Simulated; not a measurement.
Volume per atom (Å³)

A. P2O5 (R3c)
B. P2O5 (Pnma)
C. P2O5 (Fdd2)

Computed with an electronic-structure code (plane waves, PAW), the program's default PAW set. Each column's cells are at rest at that level. Cells are local rest points, mostly with their start's symmetry. Larger cells are relaxed from a start prepared with the learned potential CHGNet, on a coarser mesh till forces fall under 0.03 eV/Å, which some starts already meet.

```
system  PBE+D3(BJ)  r2SCAN+D4 (own geometry)
------  ----------  ------------------------
A            14.53                     13.79
B            11.81                       [?]
C            12.74                       [?]
```

Fill in the missing entries.


- B, r2SCAN+D4 (own geometry): 11.38
- C, r2SCAN+D4 (own geometry): 12.34

The program is a quantum-chemistry and plane-wave code.
